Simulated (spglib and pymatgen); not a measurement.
## Tm3Sb4Au3 structure problem

```cif
data_Au12Sb16Tm12
_chemical_formula_sum 'Tm12 Sb16 Au12'
_space_group_name_H-M_alt 'I-43d'
_space_group_IT_number 220
_space_group_name_Hall 'I -4bd 2c 3'
_cell_length_a 9.80962
_cell_length_b 9.80962
_cell_length_c 9.80962
_cell_angle_alpha 90.000
_cell_angle_beta 90.000
_cell_angle_gamma 90.000
loop_
_atom_site_label
_atom_site_type_symbol
_atom_site_symmetry_multiplicity
_atom_site_Wyckoff_symbol
_atom_site_fract_x
_atom_site_fract_y
_atom_site_fract_z
_atom_site_occupancy
Tm1 Tm 12 b 0.12500 0.50000 0.25000 1
Sb1 Sb 16 c 0.16136 0.16136 0.16136 1
Au1 Au 12 a 0.00000 0.25000 0.37500 1
```

Problem. Which lines does a powder of this crystal give with neutron radiation (λ = 1.5401 Å)?

Solution. Simulated powder pattern, neutron, λ = 1.5401 Å (kinematic, ideal powder, no thermal factors, coherent scattering alone; the 30 strongest lines at most, above 1 %, up to 2θ = 90°):

```
2θ (°)  d (Å)  I/Imax (%)          hkl
------  -----  ----------  -----------
22.17   4.005          12        (211)
25.66   3.468         7.9        (220)
28.75   3.102         7.7        (310)
34.16   2.622         100        (321)
41.10   2.193          53        (420)
43.21   2.091         9.1        (332)
45.23   2.002          18        (422)
47.19   1.924          13  (431)+(510)
50.93   1.791          24        (521)
54.48   1.682         4.4        (530)
57.88   1.591          12  (611)+(532)
59.53   1.551          20        (620)
61.16   1.514         4.5        (541)
64.34   1.446          22        (631)
65.89   1.416          24        (444)
67.43   1.387         9.7  (543)+(710)
68.95   1.360          23        (640)
70.46   1.335          26  (552)+(721)
71.95   1.311          22        (642)
73.43   1.288         2.3        (730)
76.36   1.246          15  (651)+(732)
77.80   1.226         8.6        (800)
79.25   1.207         5.3        (741)
82.11   1.172          12        (653)
83.53   1.156          12  (822)+(660)
84.95   1.140         7.0  (831)+(743)
87.78   1.111          24        (752)
89.19   1.097         6.7        (840)
```

The structure is the DFT-relaxed one (GGA, GGA+U or r2SCAN) of Materials Project entry mp-1188981. Worked out with spglib and pymatgen to 0.01 Å.
